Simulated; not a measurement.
# Li2SnF6 (P-31m):Li_i (4-fold void), thermodynamic levels from a 72-atom cell

Wanted: the transition levels of a self-interstitial in Li2SnF6 (P-31m), from a cell of 72 host atoms with 1 Li put in.

Program: an electronic-structure code. Level of theory: place-levels on HSE06 runs: charge-transition levels and formation energies with image-charge correction and potential alignment at the atomic sites. Results are calculated unless marked as measured.

## Step 1: Starting point

The cell holds 73 atoms: 17 Li, 8 Sn and 48 F. Its edges and angles: a = 9.926 Å, b = 9.926 Å, c = 9.129 Å, α = 90.0°, β = 90.0°, γ = 120.0°. It derives from Li2SnF6 (space group P-31m). Nearest the centre at fractional (0.333, 0.167, 0.446): Li73 at 0.01 Å, Li1 at 1.79 Å, F5 at 1.80 Å, F7 at 1.80 Å, F45 at 1.80 Å, F13 at 2.35 Å, F53 at 2.35 Å, F15 at 2.35 Å.

Coordinates:

```xyz
73
Lattice="9.9260 0.0000 0.0000 -4.9630 8.5962 0.0000 0.0000 0.0000 9.1294" Properties=species:S:1:pos:R:3 pbc="T T T"
Li    2.4815    1.4327    2.2824
Li    0.0000    2.8654    2.2824
Sn    0.0000    0.0000    0.0000
F     0.8091    1.4014    1.1563
F     1.6724    2.8967    3.4084
F     3.3448    0.0000    1.1563
F     1.6182    0.0000    3.4084
F    -1.6724    2.8967    1.1563
F    -0.8091    1.4014    3.4084
Li    2.4815    1.4327    6.8471
Li    0.0000    2.8654    6.8471
Sn    0.0000    0.0000    4.5647
F     0.8091    1.4014    5.7210
F     1.6724    2.8967    7.9731
F     3.3448    0.0000    5.7210
F     1.6182    0.0000    7.9731
F    -1.6724    2.8967    5.7210
F    -0.8091    1.4014    7.9731
Li    0.0000    5.7308    2.2824
Li   -2.4815    7.1635    2.2824
Sn   -2.4815    4.2981    0.0000
F    -1.6724    5.6995    1.1563
F    -0.8091    7.1948    3.4084
F     0.8633    4.2981    1.1563
F    -0.8633    4.2981    3.4084
F    -4.1539    7.1948    1.1563
F    -3.2906    5.6995    3.4084
Li    0.0000    5.7308    6.8471
Li   -2.4815    7.1635    6.8471
Sn   -2.4815    4.2981    4.5647
F    -1.6724    5.6995    5.7210
F    -0.8091    7.1948    7.9731
F     0.8633    4.2981    5.7210
F    -0.8633    4.2981    7.9731
F    -4.1539    7.1948    5.7210
F    -3.2906    5.6995    7.9731
Li    7.4445    1.4327    2.2824
Li    4.9630    2.8654    2.2824
Sn    4.9630    0.0000    0.0000
F     5.7721    1.4014    1.1563
F     6.6354    2.8967    3.4084
F     8.3078    0.0000    1.1563
F     6.5812    0.0000    3.4084
F     3.2906    2.8967    1.1563
F     4.1539    1.4014    3.4084
Li    7.4445    1.4327    6.8471
Li    4.9630    2.8654    6.8471
Sn    4.9630    0.0000    4.5647
F     5.7721    1.4014    5.7210
F     6.6354    2.8967    7.9731
F     8.3078    0.0000    5.7210
F     6.5812    0.0000    7.9731
F     3.2906    2.8967    5.7210
F     4.1539    1.4014    7.9731
Li    4.9630    5.7308    2.2824
Li    2.4815    7.1635    2.2824
Sn    2.4815    4.2981    0.0000
F     3.2906    5.6995    1.1563
F     4.1539    7.1948    3.4084
F     5.8263    4.2981    1.1563
F     4.0997    4.2981    3.4084
F     0.8091    7.1948    1.1563
F     1.6724    5.6995    3.4084
Li    4.9630    5.7308    6.8471
Li    2.4815    7.1635    6.8471
Sn    2.4815    4.2981    4.5647
F     3.2906    5.6995    5.7210
F     4.1539    7.1948    7.9731
F     5.8263    4.2981    5.7210
F     4.0997    4.2981    7.9731
F     0.8091    7.1948    5.7210
F     1.6724    5.6995    7.9731
Li    2.4815    1.4327    4.0687
```

The host's dielectric constants go in as inputs: 2.29 for the electrons alone, (6.70, 6.70, 8.44) with the ions, from a response run on this crystal (DFPT, PBEsol) at that run's own cell.

The cell's shortest repeat is 9.1 Å.

## Step 2: The runs of each charge state

A transition level is the Fermi level at which two charge states cost the same, so each charge needs its own total energy, at its own relaxed structure.

Random displacements of about 0.05 Å break the site symmetry at the start, so that the relaxation can reach a distorted minimum if there is one. Forces are taken at one point at (¼, ¼, ¼). The cell holds 1 electron more than the neutral one, with a uniform background that keeps it neutral on the whole.

One of the inputs; charge, spin and start change from state to state.

qm1.relax/input.yaml

```yaml
crystal:
  lattice:
    - [4.96300189, 3.0e-08, 0.0]
    - [-2.48150097, 4.2980857, 0.0]
    - [0.0, 0.0, 4.5647028]
  atoms:
    - { symbol: Li, position: [0.666667, 0.333333, 0.5] }
    - { symbol: Li, position: [0.333333, 0.666667, 0.5] }
    - { symbol: Sn, position: [0.0, 0.0, 0.0] }
    - { symbol: F, position: [0.326052, 0.326052, 0.253305] }
    - { symbol: F, position: [0.673948, 0.673948, 0.746695] }
    - { symbol: F, position: [0.673948, 0.0, 0.253305] }
    - { symbol: F, position: [0.326052, 0.0, 0.746695] }
    - { symbol: F, position: [0.0, 0.673948, 0.253305] }
    - { symbol: F, position: [0.0, 0.326052, 0.746695] }
  supercell: [2, 2, 2]
  defects:
    - { interstitial: { symbol: Li, position: [0.333333, 0.166667, 0.445669] } }
total_charge: -1
basis:
  ecutwfc: 420
  xc_grid: 2
hamiltonian:
  xc: pbesol
kpoints:
  mp_grid: { grid: [1, 1, 1], shift: [0.25, 0.25, 0.25] }
scf:
  occupations: { method: fixed }
  max_iter: 100
output:
  forces: true
  charged_corrections:
    epsilon: 2.29
    static_epsilon: [6.7, 6.7, 8.44]
    defect_position: [0.333333, 0.166667, 0.446315]
relax:
  f_tol: 0.02
  max_steps: 60
  random_displacement: { amplitude: 0.05, seed: 5133 }
checkpoint:
  write: "../qm1.relax.run"
  compress: false
  write_wavefunctions: true
  write_every: 100000
```

Run with:

```
> dft run input.yaml --threads 6 --pin off --max-ram 56524MiB --backend cuda --events-out ev --progress --plain --runs-dir out
```

Exact exchange opens the gap and lessens the self-interaction that spreads bound carriers; this run is a single point that starts from the saved hybrid relaxation.

The run of this state that the levels use, under HSE06:

qm1.hybq/input.yaml

```yaml
crystal:
  checkpoint: "../qm1.hrelax.run"
  host: checkpoint
total_charge: -1
basis:
  ecutwfc: 420
  xc_grid: 2
hamiltonian:
  xc: hse06
kpoints:
  mp_grid: { grid: [1, 1, 1], shift: [0.25, 0.25, 0.25] }
scf:
  occupations: { method: fixed }
  max_iter: 100
output:
  forces: true
  charged_corrections:
    epsilon: 2.29
    static_epsilon: [6.7, 6.7, 8.44]
    defect_position: [0.333333, 0.166667, 0.446315]
  eigenvalues: true
  eigenstates: { localisation: true }
  populations: true
checkpoint:
  read: "../qm1.hrelax.run"
  write: "../qm1.hybq.run"
  compress: false
  write_wavefunctions: false
  write_every: 100000
```

Relaxations under PBEsol at one point at (¼, ¼, ¼); times on 1 × NVIDIA H100 80GB HBM3 with 6 threads of AMD EPYC 7R13 (Zen 3), shared host:

| charge | moment (μB) | occupations | outcome | steps | largest displacement against the far atoms (Å) | time |
| --- | --- | --- | --- | --- | --- | --- |
| −1 | 0 | fixed | converged | 19 | 0.50 | 23 s |
| 0 | 1 | fixed | converged | 9 | 0.50 | 29 s |
| +1 | 0 | fixed | converged | 6 | 0.50 | 10 s |

Relaxations under HSE06 at the zone centre alone; times on 1 × NVIDIA H100 80GB HBM3 with 6 threads of AMD EPYC 7R13 (Zen 3), shared host:

| charge | moment (μB) | occupations | outcome | steps | largest displacement against the far atoms (Å) | time |
| --- | --- | --- | --- | --- | --- | --- |
| −1 | 0 | fixed | converged | 5 | 0.51 | 32 s |
| 0 | 1 | fixed | converged | 3 | 0.50 | 24 s |
| +1 | 0 | fixed | converged | 3 | 0.50 | 18 s |

Single points under HSE06 at one point at (¼, ¼, ¼); times on 1 × NVIDIA H100 80GB HBM3 with 6 threads of AMD EPYC 7R13 (Zen 3), shared host:

| charge | moment (μB) | occupations | outcome | time |
| --- | --- | --- | --- | --- |
| −1 | 0 | fixed | converged | 13 s |
| 0 | 1 | fixed | converged | 30 s |
| +1 | 0 | fixed | converged | 16 s |

Distances (Å) from Li73 to the nearest atoms after relaxation with HSE06:

| charge | moment (μB) | 1. | 2. | 3. | 4. | 5. | 6. |
| --- | --- | --- | --- | --- | --- | --- | --- |
| −1 | 0 | F 1.82 | F 1.82 | F 1.99 | F 1.99 | F 2.14 | F 2.16 |
| 0 | 1 | F 1.89 | F 1.89 | F 1.97 | F 1.97 | F 2.02 | F 2.02 |
| +1 | 0 | F 1.95 | F 1.95 | F 1.95 | F 1.95 | F 1.95 | F 1.95 |

## Step 3: Placing the levels, HSE06

A charged cell interacts with its images and the background, and its potential has another zero than the host's. place-levels removes the first by a point-charge model, screened by the static dielectric constant since the ions have relaxed around the charge, and the second by comparing potentials at atoms far from the defect.

The host is a run of the defect-free crystal in the same cutoffs, grids and k-points, so that basis and sampling errors cancel in part in the differences. The host is run in a cell of 9 atoms on a matching mesh. Its band edges are searched through the zone by a band path, so the gap is smaller than, or equal to, that on the mesh. Chemical potentials are energies per atom of Li (bcc), run with the same functional and cutoff.

levels.hybq.yaml

```yaml
host:
  run: host.hybq.run
states: [qm1.hybq.run, q0_M1.hybq.run, qp1.hybq.run]
geometry_from:
  qm1.hybq.run: qm1.hrelax.run
  q0_M1.hybq.run: q0_M1.hrelax.run
  qp1.hybq.run: qp1.hrelax.run
  host.hybq.run: host.hrelax.run
chemical_potentials:
  Li:
    energy: -204.740814
    dataset: "<sha256 of the dataset>"
```

Run with:

```
> dft place-levels levels.hybq.yaml -- --threads 6 --pin off --max-ram 56524MiB
```

Numbers of over 12 decimals in the logs are rounded to 6 here.

The program printed:

```text
[... repeated set-up lines and file paths are left out, and long positions are rounded to six places ...]
(+1/0) 6.954 eV above the valence edge, 0.927 eV under the conduction edge; not on the lower envelope
(0/-1) 6.452 eV above the valence edge, 1.429 eV under the conduction edge; not on the lower envelope
(+1/-1) 6.703 eV above the valence edge, 1.178 eV under the conduction edge: charges between them are lowest nowhere
formation energy of charge +1: -7.894 eV with the Fermi level at the valence edge
formation energy of charge 0: -0.939 eV with the Fermi level at the valence edge
formation energy of charge -1: +5.513 eV with the Fermi level at the valence edge
  edges by hse06, gap 7.881 eV; the host is sampled to repeats of 13.49 Å
  the defect's cells are sampled to repeats of 13.49 Å, like sampling
  charge +1: -90573.2983 eV with its correction of +0.372 eV, at epsilon [6.7, 6.7, 8.44], aligned at sites: +0.0637 eV, mean over 34 atomic sites at or beyond 4.56 Å from the defect at [0.3333, 0.1667, 0.4463], with +0.000000 for the charge's moments and [...]
  charge 0: +0.000 eV for its dipole among its images, +0.000 omitted
  charge -1: -90559.7462 eV with its correction of +0.157 eV, at epsilon [6.7, 6.7, 8.44], aligned at sites: +0.1508 eV, mean over 34 atomic sites at or beyond 4.56 Å from the defect at [0.3333, 0.1667, 0.4463], with -0.044480 for the charge's moments and [...]
  of the host: (host) hybrid's levels can ripple along a path where its exchange mesh is coarse, and an extremum then takes the crest, of which none of its warnings tells: converge the edges in the exchange mesh (kpoints.mp_grid)
  of states[2] (qp1.hybq.run): how wide its charge is, is not read beside other atoms or cores, and a band state would take no correction. [...]
  of states[1] (q0_M1.hybq.run): its displacements don't fall off away from the defect: farther atoms stand 0.042 Å off the host's places. [...]
  of states[0] (qm1.hybq.run): how wide its charge is, is not read beside other atoms or cores, and a band state would take no correction. [...]
```

It took 0.19 s on 6 threads of AMD EPYC 7R13 (Zen 3), shared host.

Levels between the charges placed, in eV above the valence top:

|  | gap (eV) | (+1/0) | (0/−1) |
| --- | --- | --- | --- |
| HSE06 | 7.88 | 6.95 | 6.45 |

Corrections by state:

| charge | moment (μB) | image terms and alignment (eV) | band filling (eV) | ε used | over the lowest of its charge, as the program ranks them, band filling apart (eV) |
| --- | --- | --- | --- | --- | --- |
| +1 | 0.0 | 0.372 | - | principal values (6.70, 6.70, 8.44) | 0.000 |
| 0 | 1.0 | 0.000 | - | - | 0.000 |
| −1 | 0.0 | 0.157 | - | principal values (6.70, 6.70, 8.44) | 0.000 |

From the program's caveats on the states, each cut to its opening words:

- charge +1, −1: how wide its charge is, is not read beside other atoms or cores, and a band state would take no correction
- charge +1: its displacements don't fall off away from the defect: farther atoms stand 0.044 Å off the host's places
- charge 0 (1 μB): its displacements don't fall off away from the defect: farther atoms stand 0.042 Å off the host's places
- charge 0 (1 μB): flagged: stability check not made
- charge −1: its alignment with the host at atomic sites is doubtful: the mean over the far sites moves by +0.0672 eV from their farther parts to their nearer, more than [...]
- charge −1: its displacements don't fall off away from the defect: farther atoms stand 0.046 Å off the host's places

Chemical potentials of the elements' reference phases, run alike. Formation energies (elemental references), with the Fermi level at the valence top and at the conduction bottom (gap 7.88 eV):

| charge | at valence top (eV) | at conduction bottom (eV) | correction included (eV) |
| --- | --- | --- | --- |
| +1 | -7.89 | -0.01 | 0.37 |
| 0 | -0.94 | -0.94 | 0.00 |
| −1 | 5.51 | -2.37 | 0.16 |

Fermi level (eV), lowest formation energy (eV) and a bar from the least value:
```
     0.00      -7.89 
     0.72      -7.18 ###
     1.43      -6.46 #######
     2.15      -5.75 ##########
     2.86      -5.03 #############
     3.58      -4.31 #################
     4.30      -3.59 ####################
     5.02      -2.88 #######################
     5.73      -2.16 ###########################
     6.45      -1.44 ##############################
     7.17      -1.65 #############################
     7.88      -2.37 ##########################
```

Transition levels lie at 6.70 eV (+1/−1) above the valence top. The step +1/−1 skips a computed charge state: negative-U behaviour.

## Step 4: Results

| Quantity | Value |
| --- | --- |
| gap of the host | 7.88 eV (HSE06) |
| level (plus 1/0) | 6.95 eV above the valence top, not a change between lowest states |
| level (0/minus 1) | 6.45 eV above the valence top, not a change between lowest states |
| level (plus 1/minus 1) | 6.70 eV above the valence top |
| lowest of the charges placed, just above the valence top (0.02 eV) | +1 |
| lowest of the charges placed, just below the conduction bottom (0.02 eV) | −1 |
| lowest formation energy at mid-gap of the charges run, elemental references | -3.95 eV |

What this shows: Of the charges placed (−1, 0 and +1), the lowest changes at 6.70 eV (+1/−1) above the valence top, in a gap of 7.88 eV. (+1/−1) passes over charge 0, which lies 0.25 eV above the two there; a lower structure or spin state of it, if missed, would change that. Charges above +1 and below −1 were not placed, so these runs say nothing of levels that involve them. States placed: +1 at 0 μB; 0 at 1 μB; −1 at 0 μB. Other spin states or structures, where not listed, weren't placed. The lowest formation energy (elemental references) is negative across the gap, so the defect would form by itself: these chemical potentials lie beyond what competing compounds allow, or the host is unstable against it. The program doubts the alignment of potentials for at least one state, a sign that the cell is small. Limits: one k-point off the zone centre stands for the whole zone; where a gas molecule sets a chemical potential or the host's formation energy, its binding is uncorrected; spin–orbit coupling, which can matter with heavy atoms, is left out.

[Logs are printed without paths, hosts, clocks, repeated set-up lines and the standing remarks that a program may print on its own settings, such as how far it seeks lower states.]

[Hosts, paths, dates, database ids (printed as entryN), source tags and the programs' standing remarks are cut or masked in the printed files.]

[Where a table of states has a column of steps, it counts the stored structures, which are thinned; the runs took as many ionic steps or more.]

[A defect's name tells the site on which it was built; relaxed atoms can leave that site.]

[For some hosts the program warned that the k-mesh of the response run may be too coarse for force constants and the static dielectric constant; such warnings are not shown here.]
